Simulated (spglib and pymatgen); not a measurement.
## Sc(TiN)₉ structure problem

This cell was written in a non-standard basis with a shifted origin.

```xyz
19
Lattice="-5.2242 0.8348 -5.9800 2.8173 -6.2425 2.7702 -6.0661 2.9339 -0.3901" Properties=species:S:1:pos:R:3 pbc="T T T"
N     -3.5879    -0.6079    -4.1556
N     -7.6684     0.0199    -5.0392
N     -4.0125     0.4226    -1.4283
N     -4.6706    -2.4245    -0.4546
N     -0.5902    -3.0523     0.4290
N     -5.9589     2.6546    -0.8952
N     -2.0714    -1.8656    -1.8652
N     -4.2461    -3.4550    -3.1818
N     -6.1871    -1.1668    -2.7449
Sc    -4.5503    -0.4666     0.4899
Ti    -6.1117     0.6973    -1.7716
Ti    -5.6393    -0.3696    -4.6307
Ti    -8.2130    -0.7958    -3.2287
Ti    -6.3347    -3.0606    -3.6704
Ti    -2.6192    -2.6628     0.0205
Ti    -7.6761     1.9403    -4.1327
Ti    -4.1293    -1.5162    -2.3051
Ti    -1.9238     0.0282    -0.9397
Ti    -0.5824    -4.9727    -0.4775
```

Task: Find the space group, the conventional cell and the occupied Wyckoff positions.

Result: Triclinic, point group -1, Pearson symbol aP19; the primitive cell holds 19 atoms. Sites, in one of the equivalent choices of origin:

Space group P-1 (No. 2); a = 5.212 Å, b = 6.030 Å, c = 6.750 Å, α = 77.10°, β = 75.06°, γ = 73.18°

```json
[
 {"atom": "Sc", "site": "1d", "symmetry": "-1", "x": "0.5000", "y": "0.0000", "z": "0.0000"},
 {"atom": "Ti", "site": "2i", "symmetry": "1", "x": "0.1074", "y": "0.3967", "z": "0.8093"},
 {"atom": "Ti", "site": "2i", "symmetry": "1", "x": "0.8968", "y": "0.1012", "z": "0.2064"},
 {"atom": "Ti", "site": "2i", "symmetry": "1", "x": "0.3132", "y": "0.7028", "z": "0.3987"},
 {"atom": "Ti", "site": "2i", "symmetry": "1", "x": "0.3083", "y": "0.1931", "z": "0.3942"},
 {"atom": "Ti", "site": "1e", "symmetry": "-1", "x": "0.5000", "y": "0.5000", "z": "0.0000"},
 {"atom": "N", "site": "2i", "symmetry": "1", "x": "0.1932", "y": "0.3067", "z": "0.1019"},
 {"atom": "N", "site": "2i", "symmetry": "1", "x": "0.1933", "y": "0.7947", "z": "0.1041"},
 {"atom": "N", "site": "1b", "symmetry": "-1", "x": "0.0000", "y": "0.0000", "z": "0.5000"},
 {"atom": "N", "site": "2i", "symmetry": "1", "x": "0.3982", "y": "0.1026", "z": "0.6931"},
 {"atom": "N", "site": "2i", "symmetry": "1", "x": "0.5979", "y": "0.4006", "z": "0.3006"}
]
```

Coordinates from mp-37808 of the Materials Project (computed, not measured). By spglib and pymatgen, symprec 0.01 Å.
